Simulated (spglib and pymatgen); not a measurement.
**LiAgF2 structure problem**

```yaml
crystal:
  lattice:
    - [2.63924, -1.52444, 0.00000]
    - [2.63924, 1.52444, 0.00000]
    - [-1.69905, 0.00000, 6.31860]
  atoms:
    - { symbol: Li, position: [0.51469, 0.48531, 0.50000] }
    - { symbol: Ag, position: [0.99563, 0.00437, 0.00000] }
    - { symbol: F, position: [0.89119, 0.87473, 0.67074] }
    - { symbol: F, position: [0.12527, 0.10881, 0.32926] }
```

Compute the reciprocal basis b1, b2, b3 (a_i·b_j = 2π δ_ij).

rows in 1/Å:
```
 1.1903  -2.0608   0.3201
 1.1903   2.0608   0.3201
 0.0000   0.0000   0.9944
```

Zone volume 4.879 Å⁻³.

Reduce the Γ-centred 18×18×8 Monkhorst–Pack mesh by symmetry and time reversal: how many points are left?

695 of 2592.

Coordinates from mp-752767 of the Materials Project (computed, not measured). (spglib and pymatgen; tolerance 0.01 Å.)
